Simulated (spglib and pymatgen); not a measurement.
## VOF₃: one structure

VOF₃: tetragonal, a = 8.0787 Å, b = 8.0787 Å, c = 3.9066 Å, α = 90.00°, β = 90.00°, γ = 90.00°.

Question: Give the spacings of the planes (2 0 -1) and (-1 2 0) and the angle between them.

Answer: d(2 0 -1) = 2.808 Å, d(-1 2 0) = 3.613 Å, angle between normals 108.1°; both lie in the zone [214].

Question: Give the spacings of the planes (102) and (3 -1 1) and the angle between them.

Answer: d(102) = 1.899 Å, d(3 -1 1) = 2.138 Å, angle between normals 44.1°; both lie in the zone [2 5 -1].

Question: Compute d for (101) and (0 3 -2) and their interplanar angle.

Answer: d(101) = 3.517 Å, d(0 3 -2) = 1.581 Å, angle between normals 136.8°; both lie in the zone [-3 2 3].

Structure: Materials Project mp-764274, relaxed with DFT. Analysis: spglib and pymatgen, 0.01 Å.
